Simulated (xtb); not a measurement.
Spectroscopic constants of CuGe, multiplicity 2 (lowest of 2S+1 = 2, 4 at PBE0/def2-TZVPP; our sources give no spin for the ground state, which may be another). No spin–orbit coupling. Cu is treated without relativity. Ge is treated without relativity.

Seven points along R, fitted to fifth degree in 1/R; most abundant isotopes. Runs in def2 and cc sets follow the lowest solution found near the PBE0 minimum.

Run with xtb for the GFN methods. Each number belongs to the level named beside it. The GFN methods have no spin term and hold the electronic entropy of 300 K.

Energies at GFN2-xTB:

| R (Å) | E (hartree) |
|---|---|
| 2.150581 | -5.70839980 |
| 2.208393 | -5.71131241 |
| 2.261579 | -5.71277176 |
| 2.321703 | -5.71340220 |
| 2.381827 | -5.71323814 |
| 2.451200 | -5.71232363 |
| 2.532136 | -5.71052702 |

### Question
With a reduced mass of 33.9920 u, find the minimum, the force constant and the constants.

### Answer
A fifth-degree polynomial in 1/R puts the minimum at r_e = 2.3370 Å with force constant 87.8 N/m. Then ω_e = (1/2πc)√(k/μ) = 209 cm⁻¹ and B_e = h/(8π²cμr_e²) = 0.09080 cm⁻¹; the cubic and quartic terms give α_e = 0.00069 and ω_e x_e = 0.55 cm⁻¹.
